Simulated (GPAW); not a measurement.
# 1 ML Fe on Cu(001), 3 substrate layers: exchange couplings by hand from total energies

Aim: get Heisenberg couplings of 1 ML Fe on Cu(001), 3 substrate layers from the energies of collinear orders, with pencil and paper, and test them on an order left out of the fit.

Calculated with GPAW 26.7.0; LDA; plane waves with GPAW's PAW setups, scalar-relativistic.

## (1) Set-up

The cell holds 4 atoms: 3 Cu and 1 Fe. Cell: a = 2.556 Å, b = 2.556 Å, c = 19.397 Å, α = 90.0°, β = 90.0°, γ = 90.0°. pseudomorphic film on the substrate's lattice, hard-sphere layer spacings, unrelaxed, 14 A of vacuum. Vacuum lies along c.

## (2) The parallel order

All energies count from this run.

File order1.py:

```python
import json
import numpy as np
from ase import Atoms
from ase.parallel import paropen, parprint
from gpaw import GPAW

atoms = Atoms(['Cu', 'Cu', 'Cu', 'Fe'],
    cell=[[2.556191, 0.0, 0.0],
         [0.0, 2.556191, 0.0],
         [0.0, 0.0, 19.396817]],
    scaled_positions=[[0.0, 0.0, 0.360884],
         [0.5, 0.5, 0.454069],
         [0.0, 0.0, 0.547255],
         [0.5, 0.5, 0.639116]],
    pbc=True,
    magmoms=[0.0, 0.0, 0.0, 2.8])
atoms.calc = GPAW(mode={'name': 'pw', 'ecut': 550},
    xc='LDA',
    kpts={'size': (10, 10, 1), 'gamma': True},
    occupations={'name': 'fermi-dirac', 'width': 0.05},
    convergence={'density': 1e-05, 'energy': 1e-05},
    maxiter=200,
    symmetry={'tolerance': 1e-4},
    txt='order1.txt')
e = atoms.get_potential_energy(force_consistent=True)
res = {'free_energy': e, 'energy_sigma0': atoms.get_potential_energy(), 'fermi_energy': atoms.calc.get_fermi_level()}
res['moments'] = atoms.get_magnetic_moments().tolist()
res['total'] = atoms.get_magnetic_moment()
parprint('site moments (muB):', np.round(res['moments'], 3))
parprint(f"total moment: {res['total']:.3f} muB")
parprint(f'free energy: {e:.6f} eV')
atoms.calc.write('order1.gpw')
with paropen('results.json', 'w') as f:
    json.dump(res, f)
```

Launch:

```
$ OMP_NUM_THREADS=1 mpirun -n 4 gpaw python order1.py > order1.log
```

What it wrote:

```text
site moments (muB): [-0.    -0.015  0.05   2.649]
total moment: 2.758 muB
free energy: -21.573337 eV

--- order1.txt ---
Input parameters:
  mode=PW(ecut=550),
  convergence={'density': 1e-05, 'energy': 1e-05},
  kpts=MonkhorstPack(size=(10, 10, 1), gamma=True),
  maxiter=200,
  occupations=Occupations(name='fermi-dirac', width=0.05),
  symmetry=Symmetry(tolerance=0.0001),
  xc=XC(name='LDA')

[...]
|         17 |        -1.606 |     1.000 |        -1.471 |     1.000 |
|         18 |        -1.606 |     1.000 |        -1.257 |     1.000 |
[...]
|         27 |         6.387 |     0.000 |         6.432 |     0.000 |
|         28 |         7.469 |     0.000 |         7.586 |     0.000 |
|         29 |         7.999 |     0.000 |        10.084 |     0.000 |
|         30 |        10.017 |     0.000 |        10.594 |     0.000 |

No gap
No difference between direct/indirect transitions

[key lines of the parts left out:]
Free energy:     -21.573337
Converged in 25 steps
dipole moment: (-11.186522, -11.186522, 0.000950)  # |e|*Ang
Fermi level: -0.019
```

Run time: 28 s. Hardware: 4 MPI ranks of Intel Xeon 6975P-C (Granite Rapids), shared host; peak memory 0.92 GiB; 1.8 min of CPU time.

Spin moment in the augmentation sphere by atom:

| atom | spin moment in the augmentation sphere (μB) |
| --- | --- |
| Cu1 | 0.00 |
| Cu2 | -0.02 |
| Cu3 | 0.05 |
| Fe4 | 2.65 |

This step gave:

```
magnetization : 2.758 μB
final state   : ferromagnetic
```

After 25 cycles the largest moment stands at 2.65 μB.

## (3) The orders used for the fit

The other orders were run with the same settings, on meshes that hold the same points. Free energies (smearing 0.05 eV, its entropy term included) are divided by the number of Fe atoms; q is in fractions of the reciprocal vectors of the first run's cell.

| order | atoms | mesh | free energy (eV) | eV per Fe | largest moment (μB) |
| --- | --- | --- | --- | --- | --- |
| F + | 4 | 10×10×1 | -21.5733 | -21.5733 | 2.65 |
| AF q=(0,1/2,0) +- | 8 | 10×5×1 | -42.8029 | -21.4015 | 2.54 |

## (4) Counting neighbours

With E = −Σ J e_i·e_j over ordered pairs of unit vectors, turning a neighbour from parallel to opposed costs 2J a Fe atom. So an order lies 2 Σ n J over the parallel one, n being the opposed neighbours in each shell.

| shell | distance (Å) | neighbours | opposed in AF q=(0,1/2,0) +- | opposed in AF q=(1/2,1/2,0) +- |
| --- | --- | --- | --- | --- |
| J1 | 2.56 | 4 | 2 | 4 |
| J2 | 3.61 | 4 | 4 | 0 |

Only J1 is kept.

## (5) Solving

```
2 × 2 × J1 = +171.87 meV    (AF q=(0,1/2,0) +-)
J1 = +42.97 meV
```

## (6) The test

The couplings now give the orders that were left out:

```
2 × 4 × (+42.97) = +343.76 meV    (AF q=(1/2,1/2,0) +-)
```

The runs themselves:

| order | atoms | mesh | free energy (eV) | eV per Fe | largest moment (μB) | over the parallel order (meV) | foretold (meV) |
| --- | --- | --- | --- | --- | --- | --- | --- |
| AF q=(1/2,1/2,0) +- | 8 | 5×10×1 | -42.5695 | -21.2847 | 2.45 | +288.60 | +343.76 |

## (7) One more shell

The miss asks for the next shell, which takes one more order into the fit and leaves none for a test.

```
2 × 2 × J1 + 2 × 4 × J2 = +171.87 meV    (AF q=(0,1/2,0) +-)
2 × 4 × J1 = +288.60 meV    (AF q=(1/2,1/2,0) +-)
J1 = +36.08 meV
J2 = +3.45 meV
```

## (8) Summary of results

```
J1 (Fe–Fe at 2.56 Å)                : 43.0 meV
largest miss on the orders left out : 55 meV
J1 with 2 shells                    : 36.1 meV
J2 with 2 shells                    : 3.45 meV
```

The model misses the order left out by 55 meV, 19 % of the span of the orders, so it holds only roughly. With the next shell added the couplings are J1 = +36.08 and J2 = +3.45 meV, untested. The first dropped shell that the test feels is J2 at 3.61 Å. The site moments spread by 7.4 % over the orders. In a metal couplings reach far, and the mesh was not tested. The couplings are effective ones: further shells with opposed neighbours are folded into them or show in the miss. No mean-field temperature is given: it needs a model that holds, an unfrustrated order and couplings in all three dimensions.

[Logs and program files are shortened in this print: banners, set-up blocks, solver, clock and traceback lines can be left out without a mark of their own.]

[Logs are printed without paths, hosts, clocks, repeated set-up lines and the standing remarks that a program may print on its own settings, such as how far it seeks lower states.]

[Hosts, paths, dates, database ids (printed as entryN), source tags and the programs' standing remarks are cut or masked in the printed files.]

[Where a cell is said to come from a database of computed structures, the database is the Materials Project.]
